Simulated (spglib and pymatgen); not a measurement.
# ZrMnSi$_{2}$: one structure

Space group Immm (No. 71); a = 5.163 Å, b = 7.893 Å, c = 17.336 Å, α = 90.00°, β = 90.00°, γ = 90.00°

```json
[
 {"atom": "Zr", "site": "8l", "symmetry": "m..", "x": "0.0000", "y": "0.2590", "z": "0.0947"},
 {"atom": "Zr", "site": "4i", "symmetry": "mm2", "x": "0.0000", "y": "0.0000", "z": "0.3589"},
 {"atom": "Mn", "site": "8k", "symmetry": "-1", "x": "0.2500", "y": "0.2500", "z": "0.2500"},
 {"atom": "Mn", "site": "4h", "symmetry": "m2m", "x": "0.5000", "y": "0.2478", "z": "0.0000"},
 {"atom": "Si", "site": "4e", "symmetry": "2mm", "x": "0.2446", "y": "0.0000", "z": "0.0000"},
 {"atom": "Si", "site": "4f", "symmetry": "2mm", "x": "0.2455", "y": "0.5000", "z": "0.0000"},
 {"atom": "Si", "site": "4i", "symmetry": "mm2", "x": "0.0000", "y": "0.0000", "z": "0.2020"},
 {"atom": "Si", "site": "4j", "symmetry": "mm2", "x": "0.0000", "y": "0.5000", "z": "0.2116"},
 {"atom": "Si", "site": "8l", "symmetry": "m..", "x": "0.0000", "y": "0.3505", "z": "0.3631"}
]
```

Problem. List the strongest reflections for Cu Kα radiation (λ = 1.54184 Å).

Solution. Simulated powder pattern, Cu Kα, λ = 1.54184 Å (kinematic, ideal powder, no thermal factors, no anomalous dispersion; the 30 strongest lines at most, above 1 %, up to 2θ = 90°):

```json
[
 {"2θ (°)": "12.32", "I/Imax (%)": "14", "hkl": "(011)"},
 {"2θ (°)": "19.03", "I/Imax (%)": "8.1", "hkl": "(013)"},
 {"2θ (°)": "22.53", "I/Imax (%)": "27", "hkl": "(020)"},
 {"2θ (°)": "28.94", "I/Imax (%)": "35", "hkl": "(121)"},
 {"2θ (°)": "31.07", "I/Imax (%)": "16", "hkl": "(105)"},
 {"2θ (°)": "32.49", "I/Imax (%)": "25", "hkl": "(123)"},
 {"2θ (°)": "34.75", "I/Imax (%)": "27", "hkl": "(200)"},
 {"2θ (°)": "37.56", "I/Imax (%)": "7.4", "hkl": "(033)"},
 {"2θ (°)": "38.40", "I/Imax (%)": "17", "hkl": "(130)"},
 {"2θ (°)": "38.62", "I/Imax (%)": "56", "hkl": "(026)"},
 {"2θ (°)": "38.72", "I/Imax (%)": "100", "hkl": "(125)"},
 {"2θ (°)": "40.39", "I/Imax (%)": "55", "hkl": "(107)"},
 {"2θ (°)": "40.68", "I/Imax (%)": "57", "hkl": "(204)"},
 {"2θ (°)": "41.68", "I/Imax (%)": "20", "hkl": "(008)"},
 {"2θ (°)": "43.15", "I/Imax (%)": "95", "hkl": "(222)"},
 {"2θ (°)": "43.91", "I/Imax (%)": "19", "hkl": "(134)"},
 {"2θ (°)": "46.00", "I/Imax (%)": "40", "hkl": "(040)"},
 {"2θ (°)": "56.55", "I/Imax (%)": "9.4", "hkl": "(145)"},
 {"2θ (°)": "61.52", "I/Imax (%)": "8.9", "hkl": "(1 0 11)"},
 {"2θ (°)": "62.85", "I/Imax (%)": "14", "hkl": "(147)"},
 {"2θ (°)": "63.06", "I/Imax (%)": "15", "hkl": "(244)"},
 {"2θ (°)": "64.94", "I/Imax (%)": "20", "hkl": "(325)"},
 {"2θ (°)": "66.11", "I/Imax (%)": "13", "hkl": "(307)"},
 {"2θ (°)": "69.26", "I/Imax (%)": "7.8", "hkl": "(0 2 12)"},
 {"2θ (°)": "69.52", "I/Imax (%)": "29", "hkl": "(2 2 10)"},
 {"2θ (°)": "73.34", "I/Imax (%)": "14", "hkl": "(400)"},
 {"2θ (°)": "80.24", "I/Imax (%)": "13", "hkl": "(165)"},
 {"2θ (°)": "83.06", "I/Imax (%)": "7.9", "hkl": "(2 4 10)"},
 {"2θ (°)": "83.17", "I/Imax (%)": "13", "hkl": "(262)"},
 {"2θ (°)": "86.11", "I/Imax (%)": "11", "hkl": "(426)"}
]
```

Coordinates from mp-18059 of the Materials Project (computed, not measured). Analysis: spglib and pymatgen, 0.01 Å.
